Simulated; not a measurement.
Vertical singlet–triplet gap (eV) of eight compounds of closed-shell metals: PBE beside CAM-B3LYP, computed with an electronic-structure code for isolated molecules in the bases named; differences from unrounded values. The eight are the first of their class met in an unordered collection, after screening for sound electronic states; none was chosen by its value. Functionals give these values as differences of separate SCF runs (ΔSCF), EOM-CCSD as a root; each molecule has one DFT geometry for both levels.

```
molecule                                                                                                                           basis  CAM-B3LYP   PBE  difference
-----------------------------------------------------------------------------------------------------------------------------  ---------  ---------  ----  ----------
Al(Cl)(Me)(NCO) (C2H3AlClNO), SMILES [CH3][Al]([N]=C=O)[Cl]                                                                    def2-SVPD       6.09  5.33       -0.76
Al(GeH3)(H)(Me) (CH₇AlGe), SMILES [GeH3][AlH][CH3]                                                                             def2-SVPD       4.04  3.58       -0.46
Al(AsH2)(F)(Me) (CH₅AlAsF), SMILES [AsH2][Al]([CH3])[F]                                                                        def2-SVPD       4.77  4.34       -0.42
Ga(Cl)(Me)(NH2) (CH5ClGaN), SMILES [CH3][Ga]([NH2])[Cl]                                                                        def2-SVPD       5.73  5.33       -0.40
Mg(NMe2)(SH) (C₂H₇MgNS), SMILES C[N](C)[Mg][SH]                                                                                def2-SVPD       3.28  2.91       -0.37
Al(H)3(OMe2) (C₂H₉AlO), SMILES COC.[AlH3] (of its parts, which are bonded in the computed structure), neutral, multiplicity 1  def2-SVPD       6.36  5.53       -0.83
Al(Me)2(SH) (C₂H₇AlS), SMILES [CH3][Al]([CH3])[SH]                                                                             def2-SVPD       5.63  4.97       -0.66
CH6OSiZn, SMILES [CH3][Zn][O][SiH3]                                                                                            def2-SVPD       6.12  5.33       -0.79
```

PBE lies below CAM-B3LYP in 8 and above it in 0 of the eight; the mean signed difference is -0.59 and the largest -0.83 eV.
